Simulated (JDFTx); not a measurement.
An input for a modified build of JDFTx (YGa2(0001), CANDLE, water, 0.5 M NaCl; bohr, hartree) and the course of its log:

```
lattice \
  7.8876601146 -3.9438300573 0.0000000000 \
  0.0000000000 6.8309140218 0.0000000000 \
  0.0000000000 0.0000000000 37.9834951050
coords-type Lattice
ion Ga 0.6666666667 0.3333333333 0.0000000000 0
ion Ga 0.3333333333 0.6666666667 0.0000000000 0
ion Y 0.0000000000 0.0000000000 -0.0962893600 0
ion Y 0.0000000000 0.0000000000 0.0962893600 0
ion-species pseudo/ga_pbe_v1.4.upf
ion-species pseudo/y_pbe_v1.4.upf
elec-cutoff 20 100
elec-ex-corr gga-PBE
coulomb-interaction Slab 001
coulomb-truncation-embed 0 0 0
kpoint-folding 6 6 1
elec-smearing Fermi 0.01
elec-n-bands 41
target-mu -0.058431
electronic-scf nIterations 100 energyDiffThreshold 1e-07
fluid LinearPCM
pcm-variant CANDLE
fluid-solvent H2O
fluid-cation Na+ 0.5
fluid-anion Cl- 0.5
fluid-minimize nIterations 400 knormThreshold 1e-12
wavefunction read f0.wfns
elec-initial-eigenvals f0.eigenvals
elec-initial-fillings read f0.fillings
fluid-initial-state f0.fluidState
dump-name f0_u0.$VAR
dump End State Ecomponents EigStats BandEigs Forces ElecDensity IonicPositions Fillings Kpoints Dtot FluidDebug BoundCharge FluidDensity
```

```
[one cycle in 5 is shown, and the last three; fluid-solver lines are left out]
	FillingsUpdate:  mu: -0.058431000  nElectrons: 63.930208
SCF: Cycle:  0   G: -483.733489909727439   dG: +7.323e-01   |Residual|: 1.523e-01   |deigs|: 5.027e-08
	FillingsUpdate:  mu: -0.058431000  nElectrons: 65.332284
SCF: Cycle:  5   G: -482.819797050975922   dG: -8.535e+00   |Residual|: 2.138e-01   |deigs|: 4.544e-02
	FillingsUpdate:  mu: -0.058431000  nElectrons: 69.154273
SCF: Cycle: 10   G: -478.256503509759000   dG: -1.613e+00   |Residual|: 4.378e-01   |deigs|: 7.558e-03
	FillingsUpdate:  mu: -0.058431000  nElectrons: 64.206864
SCF: Cycle: 15   G: -483.431834733282244   dG: -8.671e-01   |Residual|: 1.914e-01   |deigs|: 1.436e-02
	FillingsUpdate:  mu: -0.058431000  nElectrons: 63.754185
SCF: Cycle: 20   G: -483.714093739903660   dG: -4.520e-02   |Residual|: 1.620e-01   |deigs|: 8.726e-04
	FillingsUpdate:  mu: -0.058431000  nElectrons: 60.336649
SCF: Cycle: 25   G: -484.456240669021327   dG: -1.268e+00   |Residual|: 3.307e-02   |deigs|: 3.910e-02
	FillingsUpdate:  mu: -0.058431000  nElectrons: 58.863010
SCF: Cycle: 30   G: -484.255735119850385   dG: +2.645e-02   |Residual|: 4.679e-02   |deigs|: 1.034e-03
	FillingsUpdate:  mu: -0.058431000  nElectrons: 60.275833
SCF: Cycle: 35   G: -484.471323057646487   dG: -1.166e-02   |Residual|: 1.639e-02   |deigs|: 4.610e-03
	FillingsUpdate:  mu: -0.058431000  nElectrons: 60.192239
SCF: Cycle: 40   G: -484.466740824580711   dG: -4.817e-04   |Residual|: 8.792e-03   |deigs|: 4.249e-04
	FillingsUpdate:  mu: -0.058431000  nElectrons: 60.226979
SCF: Cycle: 45   G: -484.462347423827396   dG: -3.731e-04   |Residual|: 1.093e-02   |deigs|: 2.153e-04
	FillingsUpdate:  mu: -0.058431000  nElectrons: 60.295794
SCF: Cycle: 50   G: -484.459859768706735   dG: +7.178e-03   |Residual|: 1.880e-02   |deigs|: 1.147e-03
	FillingsUpdate:  mu: -0.058431000  nElectrons: 58.642451
SCF: Cycle: 55   G: -484.147015948791477   dG: +6.030e-02   |Residual|: 5.611e-02   |deigs|: 1.440e-03
	FillingsUpdate:  mu: -0.058431000  nElectrons: 58.662338
SCF: Cycle: 60   G: -484.163646219483098   dG: +8.305e-03   |Residual|: 5.403e-02   |deigs|: 3.991e-04
	FillingsUpdate:  mu: -0.058431000  nElectrons: 59.642462
SCF: Cycle: 65   G: -484.456953073149521   dG: +2.945e-03   |Residual|: 4.454e-03   |deigs|: 1.921e-03
	FillingsUpdate:  mu: -0.058431000  nElectrons: 59.540870
SCF: Cycle: 70   G: -484.455144074551129   dG: +1.964e-03   |Residual|: 4.552e-03   |deigs|: 1.368e-03
	FillingsUpdate:  mu: -0.058431000  nElectrons: 58.056096
SCF: Cycle: 75   G: -484.203048729952513   dG: +6.514e-02   |Residual|: 5.813e-02   |deigs|: 5.072e-03
	FillingsUpdate:  mu: -0.058431000  nElectrons: 59.277960
SCF: Cycle: 80   G: -484.437201202710298   dG: -5.239e-02   |Residual|: 1.508e-02   |deigs|: 4.424e-03
	FillingsUpdate:  mu: -0.058431000  nElectrons: 59.344134
SCF: Cycle: 85   G: -484.441999564625405   dG: -1.142e-03   |Residual|: 1.387e-02   |deigs|: 2.519e-04
	FillingsUpdate:  mu: -0.058431000  nElectrons: 58.616836
SCF: Cycle: 90   G: -484.326605322471551   dG: +6.121e-02   |Residual|: 3.956e-02   |deigs|: 4.153e-03
	FillingsUpdate:  mu: -0.058431000  nElectrons: 58.582209
SCF: Cycle: 95   G: -484.078410324469928   dG: -4.597e-01   |Residual|: 6.015e-02   |deigs|: 8.166e-03
	FillingsUpdate:  mu: -0.058431000  nElectrons: 58.551027
SCF: Cycle: 97   G: -484.062962629440108   dG: +1.414e-01   |Residual|: 6.157e-02   |deigs|: 3.119e-03
	FillingsUpdate:  mu: -0.058431000  nElectrons: 59.283346
SCF: Cycle: 98   G: -484.429608757532208   dG: -3.666e-01   |Residual|: 1.686e-02   |deigs|: 1.245e-02
	FillingsUpdate:  mu: -0.058431000  nElectrons: 57.683687
SCF: Cycle: 99   G: -483.982223754644963   dG: +4.474e-01   |Residual|: 7.785e-02   |deigs|: 1.875e-02
SCF: None of the convergence criteria satisfied after 100 iterations.
IonicMinimize: Iter:   0  G: -483.982223754644963  |grad|_K:  0.000e+00
IonicMinimize: Converged (|grad|_K<1.000000e-04).
```

This run gave no converged result. The electronic loop ended without meeting its threshold, so the last energy, electron count and forces aren't results.
